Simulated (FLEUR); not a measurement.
# FePt (Tetraferroplatinum): which magnetic order is lowest

Does FePt (Tetraferroplatinum) prefer parallel or opposed moments?

Method: PBE; all-electron FLAPW, Dirac cores, scalar-relativistic bands, in FLEUR MaX-R8.1.

Most raw output is cut from this account.

### 1. The structure

It takes space group P4/mmm (No. 123, tetragonal). The conventional cell has a = 2.724 Å, b = 2.724 Å, c = 3.720 Å, α = 90.00°, β = 90.00°, γ = 90.00°. Fe has 8 Pt at 2.68 Å and 4 Fe at 2.72 Å nearest. Nearest to Pt lie 8 Fe at 2.68 Å and 4 Pt at 2.72 Å. Farther neighbours are not listed.

As a file:

```cif
data_structure
_symmetry_space_group_name_H-M 'P 1'
_symmetry_Int_Tables_number 1
_cell_length_a 2.7235
_cell_length_b 2.7235
_cell_length_c 3.7200
_cell_angle_alpha 90.000
_cell_angle_beta 90.000
_cell_angle_gamma 90.000
_cell_volume 27.59
loop_
_atom_site_label
_atom_site_type_symbol
_atom_site_fract_x
_atom_site_fract_y
_atom_site_fract_z
_atom_site_occupancy
Fe1 Fe 0.00000 0.00000 0.00000 1
Pt2 Pt 0.50000 0.50000 0.50000 1
```

### 2. Start 1: ferro +

The parallel start is the test of whether parallel moments hold.

inpgen writes inp.xml from crystal.txt; cutoffs, mixing, functional, smearing and local orbitals are then set in the file. The k list default-1 (kpts.xml, not shown) is a Γ-centred 12×12×12 mesh; where the ranks do not divide the number of points, some are split in two of half the weight.

Contents of inp.xml:

```
<?xml version="1.0" encoding="UTF-8" standalone="no"?>
<fleurInput fleurInputVersion="0.39">
   <comment>
      FePt
   </comment>
   <calculationSetup>
      <cutoffs Kmax="3.6" Gmax="10.8" GmaxXC="10.8" numbands="0"/>
      <scfLoop itmax="90" minDistance="0.00002" maxIterBroyd="15" imix="Anderson" alpha="0.05" precondParam="0.0" spinf="2.0" sdNocoIR="T"/>
      <coreElectrons ctail="T" frcor="F" kcrel="0" coretail_lmax="0"/>
      <xcFunctional name="pbe" relativisticCorrections="F"/>
      <magnetism jspins="2"/>
      <soc l_soc="F" theta="0.0" phi="0.0" spav="F"/>
      <expertModes spex="0" secvar="F"/>
      <geometryOptimization l_f="F" forcealpha="1.0" forcemix="BFGS" epsdisp="0.00001" epsforce="0.00001"/>
      <ldaU l_linMix="F" mixParam="0.05" spinf="1.0"/>
   </calculationSetup>
   <cell>
      <bzIntegration valenceElectrons="32.0" mode="hist" fermiSmearingEnergy="0.00183747">
         <kPointListSelection listName="default-1"/>
         <xi:include xmlns:xi="http://www.w3.org/2001/XInclude" href="kpts.xml"> </xi:include>
      </bzIntegration>
      <xi:include xmlns:xi="http://www.w3.org/2001/XInclude" href="sym.xml"> </xi:include>
      <bulkLattice scale="1.0">
         <bravaisMatrix>
            <row-1>    5.1466691003480998     0.0000000000000000     0.0000000000000000</row-1>
            <row-2>    0.0000000000000000     5.1466691003480998     0.0000000000000000</row-2>
            <row-3>    0.0000000000000000     0.0000000000000000     7.0297811835120001</row-3>
         </bravaisMatrix>
      </bulkLattice>
   </cell>
   <atomSpecies>
      <species name="Iron (Fe) 2.800" element="Fe" atomicNumber="26">
         <mtSphere radius="2.47" gridPoints="817" logIncrement="0.015"/>
         <atomicCutoffs lmax="10" lnonsphr="8"/>
         <electronConfig flipSpins="F">
            <coreConfig>(1s1/2) (2s1/2) (2p1/2) (2p3/2)</coreConfig>
            <valenceConfig>(3s1/2) (3p1/2) (3p3/2) (4s1/2) (3d3/2) (3d5/2)</valenceConfig>
            <stateOccupation state="(3d3/2)" spinUp="1.4" spinDown="1.0"/>
            <stateOccupation state="(3d5/2)" spinUp="3.0" spinDown="0.6"/>
         </electronConfig>
         <energyParameters s="4" p="4" d="3" f="4"/>
         <lo type="SCLO" l="0" n="3" eDeriv="0"/>
         <lo type="SCLO" l="1" n="3" eDeriv="0"/>
      </species>
      <species name="Platinum (Pt)" element="Pt" atomicNumber="78">
         <mtSphere radius="2.47" gridPoints="817" logIncrement="0.016"/>
         <atomicCutoffs lmax="10" lnonsphr="8"/>
         <electronConfig flipSpins="F">
            <coreConfig>(1s1/2) (2s1/2) (2p1/2) (2p3/2) (3s1/2) (3p1/2) (3p3/2) (4s1/2) (3d3/2) (3d5/2) (4p1/2) (4p3/2) (5s1/2) (4d3/2) (4d5/2) (4f5/2) (4f7/2)</coreConfig>
            <valenceConfig>(5p1/2) (5p3/2) (6s1/2) (5d3/2) (5d5/2)</valenceConfig>
            <stateOccupation state="(6s1/2)" spinUp="0.500000" spinDown="0.500000"/>
            <stateOccupation state="(5d3/2)" spinUp="1.800000" spinDown="1.800000"/>
            <stateOccupation state="(5d5/2)" spinUp="2.700000" spinDown="2.700000"/>
         </electronConfig>
         <energyParameters s="6" p="6" d="5" f="5"/>
         <lo type="SCLO" l="1" n="5" eDeriv="0"/>
      </species>
   </atomSpecies>
   <atomGroups>
      <atomGroup species="Iron (Fe) 2.800">
         <relPos label="                   1">.0000000000 .0000000000 .0000000000</relPos>
         <force calculate="T" relaxXYZ="TTT"/>
      </atomGroup>
      <atomGroup species="Platinum (Pt)">
         <relPos label="                   2">1.000/2.000 1.000/2.000 1.000/2.000</relPos>
         <force calculate="T" relaxXYZ="TTT"/>
      </atomGroup>
   </atomGroups>
   <output dos="F" band="F" slice="F">
      <bandDOS minEnergy="-.5*Htr" maxEnergy="0.5*Htr" sigma="0.015" storeEVData="T"/>
      <plotting iplot="0" polar="F">
         <plot TwoD="T" vec1="  1.0  0.0  0.0" vec2="  0.0  1.0  0.0" vec3="  0.0  0.0  1.0" zero="  0.0  0.0  0.0" file="plot"/>
      </plotting>
      <moessbauerParams electricFieldGradient="F" isomerShift="F" coreHyperfine="F" valenceHyperfine="F"/>
   </output>
</fleurInput>
```

Contents of crystal.txt:

```
FePt
&input film=F cartesian=F /
2.72350000000  0.00000000000  0.00000000000
0.00000000000  2.72350000000  0.00000000000
0.00000000000  0.00000000000  3.72000000000
1.8897261246
1.0 1.0 1.0

2
26 0.00000000000  0.00000000000  0.00000000000 : 2.800
78 0.50000000000  0.50000000000  0.50000000000

&kpt div1=12 div2=12 div3=12 gamma=T /
```

Launch:

```
$ OMP_NUM_THREADS=1 inpgen -f crystal.txt > inpgen.log  # inp.xml is then edited as shown
$ OMP_NUM_THREADS=1 mpirun -n 4 fleur_MPI > fleur.log
```

Wall time 39 s (4 MPI ranks of Intel Xeon Platinum 8488C (Sapphire Rapids), shared host); peak memory 0.29 GiB.

This step gave:

```
free energy                                                       : -536596.2760 eV
program's band gap on this mesh (in a metal only a level spacing) : 5.41e-5 eV
magnetization                                                     : 3.305 μB
final state                                                       : ferromagnetic
largest moment                                                    : 2.980 μB
```

After 25 cycles the largest moment stands at 2.98 μB.

### 3. Start 2: antiferro q=(0,1/2,0) +-

Another pattern of signs weighs the neighbour shells otherwise.

The cell is doubled to 4 atoms to hold this order. The mesh is halved along the doubled vector, so that both cells sample the same points. The k list default-1 (kpts.xml, not shown) is a Γ-centred 12×6×12 mesh.

Edit inp.xml of step 2 so:

```diff
@@ -17,3 +17,3 @@
    <cell>
-      <bzIntegration valenceElectrons="32.0" mode="hist" fermiSmearingEnergy="0.00183747">
+      <bzIntegration valenceElectrons="64.0" mode="hist" fermiSmearingEnergy="0.00183747">
          <kPointListSelection listName="default-1"/>
@@ -25,3 +25,3 @@
             <row-1>    5.1466691003480998     0.0000000000000000     0.0000000000000000</row-1>
-            <row-2>    0.0000000000000000     5.1466691003480998     0.0000000000000000</row-2>
+            <row-2>    0.0000000000000000    10.2933382006961995     0.0000000000000000</row-2>
             <row-3>    0.0000000000000000     0.0000000000000000     7.0297811835120001</row-3>
@@ -39,2 +39,15 @@
             <stateOccupation state="(3d5/2)" spinUp="3.0" spinDown="0.6"/>
+         </electronConfig>
+         <energyParameters s="4" p="4" d="3" f="4"/>
+         <lo type="SCLO" l="0" n="3" eDeriv="0"/>
+         <lo type="SCLO" l="1" n="3" eDeriv="0"/>
+      </species>
+      <species name="Iron (Fe) -2.800" element="Fe" atomicNumber="26">
+         <mtSphere radius="2.47" gridPoints="817" logIncrement="0.015"/>
+         <atomicCutoffs lmax="10" lnonsphr="8"/>
+         <electronConfig flipSpins="F">
+            <coreConfig>(1s1/2) (2s1/2) (2p1/2) (2p3/2)</coreConfig>
+            <valenceConfig>(3s1/2) (3p1/2) (3p3/2) (4s1/2) (3d3/2) (3d5/2)</valenceConfig>
+            <stateOccupation state="(3d3/2)" spinUp="1.0" spinDown="1.4"/>
+            <stateOccupation state="(3d5/2)" spinUp="0.6" spinDown="3.0"/>
          </electronConfig>
@@ -63,4 +76,9 @@
       </atomGroup>
+      <atomGroup species="Iron (Fe) -2.800">
+         <relPos label="                   2">.0000000000 1.000/2.000 .0000000000</relPos>
+         <force calculate="T" relaxXYZ="TTT"/>
+      </atomGroup>
       <atomGroup species="Platinum (Pt)">
-         <relPos label="                   2">1.000/2.000 1.000/2.000 1.000/2.000</relPos>
+         <relPos label="                   3">1.000/2.000 1.000/4.000 1.000/2.000</relPos>
+         <relPos label="                   4">1.000/2.000 -1.000/4.000 1.000/2.000</relPos>
          <force calculate="T" relaxXYZ="TTT"/>
```

Contents of crystal.txt:

```
FePt
&input film=F cartesian=F /
2.72350000000  0.00000000000  0.00000000000
0.00000000000  5.44700000000  0.00000000000
0.00000000000  0.00000000000  3.72000000000
1.8897261246
1.0 1.0 1.0

4
26 0.00000000000  0.00000000000  0.00000000000 : 2.800
26 0.00000000000  0.50000000000  0.00000000000 : -2.800
78 0.50000000000  0.25000000000  0.50000000000
78 0.50000000000  0.75000000000  0.50000000000

&kpt div1=12 div2=6 div3=12 gamma=T /
```

Elapsed: 2.9 min, on 4 MPI ranks; peak memory 0.46 GiB; 11 min of CPU time.

Spin moment in the muffin-tin sphere by atom:

```csv
atom,spin moment in the muffin-tin sphere (μB)
Fe1,2.95
Fe2,-2.95
Pt3,0.00
Pt4,0.00
```

Read from the output:

- free energy: -1073192.5143 eV
- program's band gap on this mesh (in a metal only a level spacing): 4.67e-7 eV
- magnetization: 0 μB
- final state: antiferromagnetic

It lies 18.9 meV a seeded atom over the first start, and its largest moment is 2.95 μB against 2.98 μB.

### 4. Run 3 (antiferro q=(0,0,1/2) +-)

This order needs a doubled cell of 4 atoms. The mesh is halved along the doubled vector, so that both cells sample the same points. The k list default-1 (kpts.xml, not shown) is a Γ-centred 12×12×6 mesh.

Edit inp.xml of step 3 so:

```diff
@@ -25,4 +25,4 @@
             <row-1>    5.1466691003480998     0.0000000000000000     0.0000000000000000</row-1>
-            <row-2>    0.0000000000000000    10.2933382006961995     0.0000000000000000</row-2>
-            <row-3>    0.0000000000000000     0.0000000000000000     7.0297811835120001</row-3>
+            <row-2>    0.0000000000000000     5.1466691003480998     0.0000000000000000</row-2>
+            <row-3>    0.0000000000000000     0.0000000000000000    14.0595623670240002</row-3>
          </bravaisMatrix>
@@ -77,3 +77,3 @@
       <atomGroup species="Iron (Fe) -2.800">
-         <relPos label="                   2">.0000000000 1.000/2.000 .0000000000</relPos>
+         <relPos label="                   2">.0000000000 .0000000000 1.000/2.000</relPos>
          <force calculate="T" relaxXYZ="TTT"/>
@@ -81,4 +81,4 @@
       <atomGroup species="Platinum (Pt)">
-         <relPos label="                   3">1.000/2.000 1.000/4.000 1.000/2.000</relPos>
-         <relPos label="                   4">1.000/2.000 -1.000/4.000 1.000/2.000</relPos>
+         <relPos label="                   3">1.000/2.000 1.000/2.000 1.000/4.000</relPos>
+         <relPos label="                   4">1.000/2.000 1.000/2.000 -1.000/4.000</relPos>
          <force calculate="T" relaxXYZ="TTT"/>
```

Contents of crystal.txt:

```
FePt
&input film=F cartesian=F /
2.72350000000  0.00000000000  0.00000000000
0.00000000000  2.72350000000  0.00000000000
0.00000000000  0.00000000000  7.44000000000
1.8897261246
1.0 1.0 1.0

4
26 0.00000000000  0.00000000000  0.00000000000 : 2.800
26 0.00000000000  0.00000000000  0.50000000000 : -2.800
78 0.50000000000  0.50000000000  0.25000000000
78 0.50000000000  0.50000000000  0.75000000000

&kpt div1=12 div2=12 div3=6 gamma=T /
```

It took 80 s on 4 MPI ranks; peak memory 0.37 GiB; 5.3 min of CPU time.

Spin moment in the muffin-tin sphere by atom:

```csv
atom,spin moment in the muffin-tin sphere (μB)
Fe1,2.98
Fe2,-2.98
Pt3,0.00
Pt4,0.00
```

Read from the output:

- free energy: -1073192.5492 eV
- program's band gap on this mesh (in a metal only a level spacing): 6.16e-4 eV
- magnetization: 0 μB
- final state: antiferromagnetic

It lies 1.42 meV a seeded atom over the first start, and its largest moment is 2.98 μB against 2.98 μB.

### 5. Run 4 (antiferro q=(0,1/2,1/2) +-)

Reversing part of the moments tests the sign of the couplings between them.

This order needs a doubled cell of 4 atoms. The mesh is halved along the doubled vector, so that both cells sample the same points. The k list default-1 (kpts.xml, not shown) is a Γ-centred 12×6×12 mesh.

Edit inp.xml of step 4 so:

```diff
@@ -25,4 +25,4 @@
             <row-1>    5.1466691003480998     0.0000000000000000     0.0000000000000000</row-1>
-            <row-2>    0.0000000000000000     5.1466691003480998     0.0000000000000000</row-2>
-            <row-3>    0.0000000000000000     0.0000000000000000    14.0595623670240002</row-3>
+            <row-2>    0.0000000000000000    10.2933382006961995     0.0000000000000000</row-2>
+            <row-3>    0.0000000000000000     5.1466691003480998     7.0297811835120001</row-3>
          </bravaisMatrix>
@@ -77,3 +77,3 @@
       <atomGroup species="Iron (Fe) -2.800">
-         <relPos label="                   2">.0000000000 .0000000000 1.000/2.000</relPos>
+         <relPos label="                   2">.0000000000 1.000/2.000 .0000000000</relPos>
          <force calculate="T" relaxXYZ="TTT"/>
@@ -81,4 +81,4 @@
       <atomGroup species="Platinum (Pt)">
-         <relPos label="                   3">1.000/2.000 1.000/2.000 1.000/4.000</relPos>
-         <relPos label="                   4">1.000/2.000 1.000/2.000 -1.000/4.000</relPos>
+         <relPos label="                   3">1.000/2.000 .0000000000 1.000/2.000</relPos>
+         <relPos label="                   4">1.000/2.000 1.000/2.000 1.000/2.000</relPos>
          <force calculate="T" relaxXYZ="TTT"/>
```

Contents of crystal.txt:

```
FePt
&input film=F cartesian=F /
2.72350000000  0.00000000000  0.00000000000
0.00000000000  5.44700000000  0.00000000000
0.00000000000  2.72350000000  3.72000000000
1.8897261246
1.0 1.0 1.0

4
26 0.00000000000  0.00000000000  0.00000000000 : 2.800
26 0.00000000000  0.50000000000  0.00000000000 : -2.800
78 0.50000000000  0.00000000000  0.50000000000
78 0.50000000000  0.50000000000  0.50000000000

&kpt div1=12 div2=6 div3=12 gamma=T /
```

Elapsed: 2.7 min, on 4 MPI ranks; peak memory 0.45 GiB.

This step gave:

| Quantity | Value |
| --- | --- |
| free energy | -1073192.1470 eV |
| program's band gap on this mesh (in a metal only a level spacing) | 2.42e-4 eV |
| magnetization | 0 μB |
| final state | antiferromagnetic |
| largest moment | 2.957 μB |

It lies 203 meV a seeded atom over the first start, and its largest moment is 2.96 μB against 2.98 μB.

### 6. Order 5, typed as antiferro q=(1/2,1/2,0) +-

An opposed order shows whether neighbours prefer unlike signs.

This order needs a doubled cell of 4 atoms. The mesh is halved along the doubled vector, so that both cells sample the same points. The k list default-1 (kpts.xml, not shown) is a Γ-centred 6×12×12 mesh.

Edit inp.xml of step 5 so:

```diff
@@ -24,5 +24,5 @@
          <bravaisMatrix>
-            <row-1>    5.1466691003480998     0.0000000000000000     0.0000000000000000</row-1>
-            <row-2>    0.0000000000000000    10.2933382006961995     0.0000000000000000</row-2>
-            <row-3>    0.0000000000000000     5.1466691003480998     7.0297811835120001</row-3>
+            <row-1>   10.2933382006961995     0.0000000000000000     0.0000000000000000</row-1>
+            <row-2>    5.1466691003480998     5.1466691003480998     0.0000000000000000</row-2>
+            <row-3>    0.0000000000000000     0.0000000000000000     7.0297811835120001</row-3>
          </bravaisMatrix>
@@ -77,3 +77,3 @@
       <atomGroup species="Iron (Fe) -2.800">
-         <relPos label="                   2">.0000000000 1.000/2.000 .0000000000</relPos>
+         <relPos label="                   2">1.000/2.000 .0000000000 .0000000000</relPos>
          <force calculate="T" relaxXYZ="TTT"/>
@@ -81,3 +81,3 @@
       <atomGroup species="Platinum (Pt)">
-         <relPos label="                   3">1.000/2.000 .0000000000 1.000/2.000</relPos>
+         <relPos label="                   3">.0000000000 1.000/2.000 1.000/2.000</relPos>
          <relPos label="                   4">1.000/2.000 1.000/2.000 1.000/2.000</relPos>
```

Contents of crystal.txt:

```
FePt
&input film=F cartesian=F /
5.44700000000  0.00000000000  0.00000000000
2.72350000000  2.72350000000  0.00000000000
0.00000000000  0.00000000000  3.72000000000
1.8897261246
1.0 1.0 1.0

4
26 0.00000000000  0.00000000000  0.00000000000 : 2.800
26 0.50000000000  0.00000000000  0.00000000000 : -2.800
78 0.00000000000  0.50000000000  0.50000000000
78 0.50000000000  0.50000000000  0.50000000000

&kpt div1=6 div2=12 div3=12 gamma=T /
```

Wall time 3.7 min (4 MPI ranks); peak memory 0.46 GiB; 15 min of CPU time.

Read from the output:

```yaml
free_energy: -1073191.9953 eV
program_s_band_gap_on_this_mesh_in_a_metal_only_a_level_spacing: 1.45e-6 eV
magnetization: 0 μB
final_state: antiferromagnetic
largest_moment: 2.785 μB
```

It lies 278 meV a seeded atom over the first start, and its largest moment is 2.79 μB against 2.98 μB.

### 7. Run 6 (antiferro q=(1/2,1/2,1/2) +-)

This order needs a doubled cell of 4 atoms. The mesh is halved along the doubled vector, so that both cells sample the same points.

Edit inp.xml of step 6 so:

```diff
@@ -26,3 +26,3 @@
             <row-2>    5.1466691003480998     5.1466691003480998     0.0000000000000000</row-2>
-            <row-3>    0.0000000000000000     0.0000000000000000     7.0297811835120001</row-3>
+            <row-3>    5.1466691003480998     0.0000000000000000     7.0297811835120001</row-3>
          </bravaisMatrix>
@@ -81,4 +81,4 @@
       <atomGroup species="Platinum (Pt)">
-         <relPos label="                   3">.0000000000 1.000/2.000 1.000/2.000</relPos>
-         <relPos label="                   4">1.000/2.000 1.000/2.000 1.000/2.000</relPos>
+         <relPos label="                   3">-1.000/4.000 1.000/2.000 1.000/2.000</relPos>
+         <relPos label="                   4">1.000/4.000 1.000/2.000 1.000/2.000</relPos>
          <force calculate="T" relaxXYZ="TTT"/>
```

Contents of crystal.txt:

```
FePt
&input film=F cartesian=F /
5.44700000000  0.00000000000  0.00000000000
2.72350000000  2.72350000000  0.00000000000
2.72350000000  0.00000000000  3.72000000000
1.8897261246
1.0 1.0 1.0

4
26 0.00000000000  0.00000000000  0.00000000000 : 2.800
26 0.50000000000  0.00000000000  0.00000000000 : -2.800
78 0.75000000000  0.50000000000  0.50000000000
78 0.25000000000  0.50000000000  0.50000000000

&kpt div1=6 div2=12 div3=12 gamma=T /
```

Elapsed: 2.7 min, on 4 MPI ranks; peak memory 0.39 GiB.

Numbers from this step:

| Item | Value |
| --- | --- |
| free energy | -1073192.4405 eV |
| program's band gap on this mesh (in a metal only a level spacing) | 6.49e-8 eV |
| magnetization | 0 μB |
| final state | antiferromagnetic |
| largest moment | 2.967 μB |

It lies 55.8 meV a seeded atom over the first start, and its largest moment is 2.97 μB against 2.98 μB.

(Part 1 of 2 ends here.)

[Logs and program files are shortened in this print: banners, set-up blocks, solver, clock and traceback lines can be left out without a mark of their own.]

[Logs are printed without paths, hosts, clocks, repeated set-up lines and the standing remarks that a program may print on its own settings, such as how far it seeks lower states.]

[Hosts, paths, dates, database ids (printed as entryN), source tags and the programs' standing remarks are cut or masked in the printed files.]

[Where a cell is said to come from a database of computed structures, the database is the Materials Project.]
